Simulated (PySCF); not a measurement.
Ligand exchange on a metal centre used in film growth or etching (Ti Br-H). Isolated molecules, 0 K electronic values unless said otherwise.

The dipole moment from two functionals at the same geometries (TPSS-D3(BJ)/def2-SVP), both in PySCF: PBE-D3(BJ)/def2-TZVP and TPSSh-D3(BJ)/def2-TZVP. 

| species | PBE-D3(BJ)/def2-TZVP (D) | TPSSh-D3(BJ)/def2-TZVP (D) |
|---|---|---|
| 0 of 4 Br replaced by H ([Ti(Br)4]) | 0.00 | 0.00 |
| 1 of 4 Br replaced by H ([Ti(Br)3(H)]) | 0.51 | 0.42 |
| 2 of 4 Br replaced by H ([Ti(Br)2(H)2]) | 0.12 | 0.07 |
| 3 of 4 Br replaced by H ([Ti(Br)(H)3]) | 0.30 | 0.52 |
| 4 of 4 Br replaced by H ([Ti(H)4]) | 0.00 | 0.00 |

Over these rows, drawn at random from the members with no instability flagged (it was tested for open shells, ions and some series alone), PBE minus TPSSh-D3(BJ): mean -0.02 D, from -0.22 D to +0.10 D.
